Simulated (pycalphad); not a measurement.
An equivalent pycalphad script:

```python
from pycalphad import Database, equilibrium, calculate, variables as v
import numpy as np
db = Database('COST507.tdb')
comps = ['AL', 'SN', 'ZN', 'VA']
phases = ['BCT_A5', 'FCC_A1', 'HCP_ZN', 'LIQUID']
eq = equilibrium(db, comps, phases, {v.X('SN'): 0.1467, v.X('ZN'): 0.0086, v.T: np.arange(1100, 349, -25), v.P: 101325, v.N: 1}, output=['HM', 'SM'])
```

Source of the numbers: pycalphad with the COST 507 light-alloy database (1999); pressure 1 atm. The database dates from 1999; later assessments differ in places, in temperatures and in the compounds included. Amounts are mole fractions of atoms.

Results at three of the temperatures:

```
T = 900.00 K, P = 101325 Pa, N = 1 mol of atoms
G = -41224 J/mol, H = 29825 J/mol, S = 78.94 J/(mol K)  (SER reference)
chemical potentials (J/mol): Al -36223, Sn -67668, Zn -81297
phase             fraction      x(Al)      x(Sn)      x(Zn)
LIQUID              1.0000     0.8447     0.1467     0.0086
```

```
T = 675.00 K, P = 101325 Pa, N = 1 mol of atoms
G = -26647 J/mol, H = 11855 J/mol, S = 57.04 J/(mol K)  (SER reference)
chemical potentials (J/mol): Al -23648, Sn -42599, Zn -49126
phase             fraction      x(Al)      x(Sn)      x(Zn)
FCC_A1              0.8304     0.9932   0.000518     0.0063
LIQUID              0.1696     0.1178     0.8625     0.0197
```

```
T = 450.00 K, P = 101325 Pa, N = 1 mol of atoms
G = -15222 J/mol, H = 4061 J/mol, S = 42.85 J/(mol K)  (SER reference)
chemical potentials (J/mol): Al -13606, Sn -23983, Zn -24431
phase             fraction      x(Al)      x(Sn)      x(Zn)
FCC_A1              0.8524     0.9902      1e-05     0.0098
BCT_A5              0.1476     0.0050     0.9935     0.0014
```

Changes of the phase set, refined by bisection:

```
T (°C)              phases above              phases below
------  ------------------------  ------------------------
601.8                     LIQUID           FCC_A1 + LIQUID
224.4            FCC_A1 + LIQUID  BCT_A5 + FCC_A1 + LIQUID
222.3   BCT_A5 + FCC_A1 + LIQUID           BCT_A5 + FCC_A1
```

FCC_A1 is fcc; BCT_A5 is bct (Sn).
